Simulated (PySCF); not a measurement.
C₂H₃BF₂O, SMILES [C@@H]1(F)COB1F.

Coordinates come from a PBE-D3(BJ)/def2-SVP optimisation. The structure was generated by enumeration; whether it is a known compound was not checked.

Computed with PBE-D3(BJ)/def2-SVP in PySCF.

Harmonic, unscaled wavenumbers; measured fundamentals usually lie a few per cent lower.

| mode | ν (cm⁻¹) | IR (km/mol) | moving atoms (share of kinetic energy) |
|---|---|---|---|
| 1 | 138 | 5.1 | O 41 %, F 22 %, C 19 %, H 18 % |
| 2 | 181 | 3.5 | F 79 %, C 9 % |
| 3 | 340 | 5.3 | F 34 %, C 22 %, B 18 %, H 16 %, O 10 % |
| 4 | 437 | 5.9 | C 30 %, F 29 %, H 23 %, O 11 % |
| 5 | 600 | 5.4 | F 32 %, C 25 %, O 22 %, B 16 % |
| 6 | 622 | 15.2 | B 44 %, F 31 %, O 12 %, H 9 % |
| 7 | 784 | 6.4 | C 32 %, H 24 %, F 20 %, B 14 %, O 11 % |
| 8 | 865 | 24.0 | H 40 %, C 39 %, O 11 % |
| 9 | 928 | 58.3 | C 49 %, O 36 %, H 13 % |
| 10 | 1010 | 9.0 | C 65 %, H 30 % |
| 11 | 1103 | 44.4 | H 44 %, C 31 %, F 12 % |
| 12 | 1118 | 17.4 | H 61 %, C 28 % |
| 13 | 1149 | 42.0 | H 65 %, C 23 %, F 10 % |
| 14 | 1158 | 51.4 | H 39 %, B 32 %, C 15 %, O 12 % |
| 15 | 1267 | 36.8 | H 70 %, C 12 %, B 10 % |
| 16 | 1356 | 8.6 | H 43 %, C 31 %, B 18 %, O 8 % |
| 17 | 1417 | 42.9 | H 83 %, B 8 % |
| 18 | 1507 | 346.8 | B 66 %, F 12 %, H 10 % |
| 19 | 2992 | 24.1 | H 94 % |
| 20 | 2998 | 17.3 | H 93 % |
| 21 | 3072 | 13.9 | H 90 %, C 10 % |
